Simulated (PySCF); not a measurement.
Gas-phase reaction: Si2O(OH)6 + Si(OH)4 → (H2SiO)3 + 4 HO2

Computed with PySCF and rigid-rotor harmonic-oscillator thermochemistry at 1 bar. † marks an energy on the PBE0/def2-TZVP geometry and frequencies. Open shells (unrestricted): HO2 (multiplicity 2); the rest are closed-shell singlets. B3LYP is the form with VWN-RPA correlation. Si2O(OH)6, (H2SiO)3: computed as isolated molecules; such fragments, hydroxides, amides, oligomers or adducts are transient or little studied in the gas.

BLYP/def2-TZVP† gives ΔH°(298 K) = 2337 kJ.

Problem. What do B3LYP/def2-TZVP†, ωB97M-V/def2-TZVP†, LDA/def2-TZVP† give?

Solution. B3LYP/def2-TZVP†: 2448 kJ; ωB97M-V/def2-TZVP†: 2568 kJ; LDA/def2-TZVP†: 2648 kJ. For scale, ΔH°(298 K) is 2337 kJ at this level, 2568 kJ at ωB97M-V/def2-TZVP†, and runs from 2226 to 2821 kJ over the 18 levels computed.
